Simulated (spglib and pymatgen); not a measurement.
DyCoC: a form to analyse

DyCoC: tetragonal, a = 3.6238 Å, b = 3.6238 Å, c = 6.8732 Å, α = 90.00°, β = 90.00°, γ = 90.00°.

Question: Give the spacings of the planes (-2 1 2) and (3 -2 1) and the angle between them.

Answer: d(-2 1 2) = 1.466 Å, d(3 -2 1) = 0.994 Å, angle between normals 145.7°; both lie in the zone [581].

Question: Give the spacings of the planes (-1 0 2) and (3 2 -1) and the angle between them.

Answer: d(-1 0 2) = 2.494 Å, d(3 2 -1) = 0.994 Å, angle between normals 132.2°; both lie in the zone [-4 5 -2].

Question: Give the spacings of the planes (011) and (010) and the angle between them.

Answer: d(011) = 3.206 Å, d(010) = 3.624 Å, angle between normals 27.8°; both lie in the zone [-1 0 0].

Structure: Materials Project mp-20350, relaxed with DFT. By spglib and pymatgen, symprec 0.01 Å.
